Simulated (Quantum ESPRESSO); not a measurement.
## Quadrupole interaction in Cs$_{3}$ScF$_{6}$

```
Cs3ScF6
1.0
    0.00000     4.81292     4.81292
    4.81292     0.00000     4.81292
    4.81292     4.81292     0.00000
Cs Sc F
3 1 6
Direct
  0.75000   0.75000   0.75000
  0.25000   0.25000   0.25000
  0.50000   0.50000   0.50000
  0.00000   0.00000   0.00000
  0.78990   0.21010   0.21010
  0.21010   0.78990   0.78990
  0.21010   0.78990   0.21010
  0.78990   0.21010   0.78990
  0.21010   0.21010   0.78990
  0.78990   0.78990   0.21010
```
Geometry: a computed entry of the Materials Project; it was not checked against measured cells. It is Cs3ScF6 in Fm-3m; whether this form has been observed was not checked. Stability against distortions was not tested. The run has no spin polarisation.

Principal values are ordered |Vxx| ≤ |Vyy| ≤ |Vzz|, η = (Vxx − Vyy)/Vzz, and C_Q = eQVzz/h is given by its size. Cores are frozen. Against all-electron runs on small test molecules, this scheme's |Vzz| missed by −6 to +4 % (−29 % in KF) on F.

Quadrupole moments taken as inputs (sizes, barn, from the tables of PySCF and pymatgen): ¹³³Cs 0.00343, ⁴⁵Sc 0.22.

Problem. What do the calculations give at each independent site (field gradients by a PBE PAW density (pw.x of a modified build of Quantum ESPRESSO, JTH datasets) with the all-electron reconstruction of Petrilli and co-workers, 22.5 Ha, k-mesh 4×4×4 through Γ)?

Solution. 
| site | site symmetry | Vzz (10²¹ V/m²) | η_Q | ∣C_Q∣ (MHz) |
|---|---|---|---|---|
| Cs1 (atoms 1, 2) | -43m | 0 | – | 0 (¹³³Cs) |
| Cs2 (atom 3) | m-3m | 0 | – | 0 (¹³³Cs) |
| Sc (atom 4) | m-3m | 0 | – | 0 (⁴⁵Sc) |
| F (atoms 5, 6, 7, 8, 9, 10) | 4mm | 1.21 | 0.00 | – |
